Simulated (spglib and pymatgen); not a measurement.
```cif
data_As4Ce2Pd4
_chemical_formula_sum 'Ce2 As4 Pd4'
_space_group_name_H-M_alt 'I4/mmm'
_space_group_IT_number 139
_space_group_name_Hall '-I 4 2'
_cell_length_a 4.22667
_cell_length_b 4.22667
_cell_length_c 10.80427
_cell_angle_alpha 90.000
_cell_angle_beta 90.000
_cell_angle_gamma 90.000
loop_
_atom_site_label
_atom_site_type_symbol
_atom_site_symmetry_multiplicity
_atom_site_Wyckoff_symbol
_atom_site_fract_x
_atom_site_fract_y
_atom_site_fract_z
_atom_site_occupancy
Ce1 Ce 2 a 0.00000 0.00000 0.00000 1
As1 As 4 e 0.00000 0.00000 0.38306 1
Pd1 Pd 4 d 0.00000 0.50000 0.25000 1
```

Q: Describe the stacking of atomic layers parallel to (001) and the surface mesh of an ideal cut.

A: Surface mesh 4.227 Å × 4.227 Å, angle 90.0°, area 17.86 Å². The stacking repeats (up to a lateral shift) every 5.402 Å. Layers (atoms within 0.1 Å grouped), per mesh:

```json
[
 {"layer": "1", "height (Å)": "0.00", "atoms": "As", "gap to next (Å)": "1.26"},
 {"layer": "2", "height (Å)": "1.26", "atoms": "Ce", "gap to next (Å)": "1.26"},
 {"layer": "3", "height (Å)": "2.53", "atoms": "As", "gap to next (Å)": "1.44"},
 {"layer": "4", "height (Å)": "3.96", "atoms": "Pd2", "gap to next (Å)": "1.44"}
]
```

The structure is the DFT-relaxed one (GGA, GGA+U or r2SCAN) of Materials Project entry mp-567375. Worked out with spglib and pymatgen to 0.01 Å.
